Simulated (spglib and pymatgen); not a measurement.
```cif
data_Ge3I6La6
_chemical_formula_sum 'La6 Ge3 I6'
_space_group_name_H-M_alt 'R-3m :H'
_space_group_IT_number 166
_space_group_name_Hall '-R 3 2"'
_cell_length_a 4.49951
_cell_length_b 4.49951
_cell_length_c 33.33888
_cell_angle_alpha 90.000
_cell_angle_beta 90.000
_cell_angle_gamma 120.000
loop_
_atom_site_label
_atom_site_type_symbol
_atom_site_symmetry_multiplicity
_atom_site_Wyckoff_symbol
_atom_site_fract_x
_atom_site_fract_y
_atom_site_fract_z
_atom_site_occupancy
La1 La 6 c 0.00000 0.00000 0.38361 1
Ge1 Ge 3 a 0.00000 0.00000 0.00000 1
I1 I 6 c 0.00000 0.00000 0.22123 1
```

Q: How many optical modes are there at Γ, of which symmetry, and which show in IR and Raman spectra?

A: Point group -3m, 5 atoms in the primitive cell, 15 modes. Γ = 2A1g + 2Eg + 3A2u + 3Eu. Acoustic: A2u + Eu. IR active: 2A2u + 2Eu. Raman active: 2A1g + 2Eg. Silent: none. (Labels as in phonopy's character tables, standard setting.)

Structure: Materials Project mp-637213, relaxed with DFT. By spglib and pymatgen, symprec 0.01 Å.
